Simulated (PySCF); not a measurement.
Al(F) cation (AlF), SMILES [F][Al] (connectivity only; charge and spin as stated), charge +1, multiplicity 2.

Coordinates come from a B3LYP-D3(BJ)/def2-TZVPD optimisation. The multiplicity is an assumed one; other spin states were not compared.

Two levels are set side by side: PBE/def2-TZVPD (PySCF) and B3LYP/def2-TZVPD (PySCF). Same geometry, gas phase. Differences are taken from unrounded values.

```csv
quantity,PBE
α-spin orbital gap (eV),5.21
β-spin orbital gap (eV),3.80
mean polarisability (bohr³),21.9
```

Question: These are the PBE values. What does B3LYP give? (An estimate is asked for; the answer gives what the named calculation found.)

Answer: 
```
quantity                     B3LYP  PBE minus B3LYP
---------------------------  -----  ---------------
α-spin orbital gap (eV)       6.84            -1.63
β-spin orbital gap (eV)       5.90            -2.10
mean polarisability (bohr³)   20.7              1.2
```

PBE's more diffuse valence density responds more strongly to a field. Differences between two approximate levels are no errors against the true value.

Rough cost on one machine, each run with all the roots and properties that it gave: B3LYP against PBE within a factor of 2.
